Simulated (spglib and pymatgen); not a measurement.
Film: Pr(PRh)2, P4/nmm, origin choice 1 (No. 129), a = b = 4.1716 Å, c = 9.5747 Å, α = β = γ = 90.00°.

Substrate: GaAs, F-43m (No. 216), a = b = c = 5.7502 Å, α = β = γ = 90.00°; face (110).

**Question.** How well do low-index faces of Pr(PRh)2 match GaAs (110)? Give a small common cell within about 3 % in length and 1 % in angle.

**Answer.** This is not unique; one that fits is lattice matching after Zur and McGill, cells up to 250 Å², about 3 % in length and 1 % in angle, strain as put on the film; geometry alone, chemistry at the interface ignored.

```tsv
film face	film meshes	substrate meshes	area (Å²)	side 1 (Å)	side 2 (Å)	angle (°)	strain 1 (%)	strain 2 (%)
(001)	7	5	116.9	4.07	28.75	90.0	-2.5	-1.5
(100)	3	5	116.9	4.07	28.75	90.0	-2.5	+0.1
(110)	3	7	163.7	5.75	28.46	90.0	-2.5	-0.9
(101)	5	9	210.4	4.07	51.75	90.0	-2.5	-0.9
```

GaAs: Structure: Materials Project mp-2534, relaxed with DFT.

Coordinates from mp-1079288 of the Materials Project (computed, not measured). (spglib and pymatgen; tolerance 0.01 Å.)
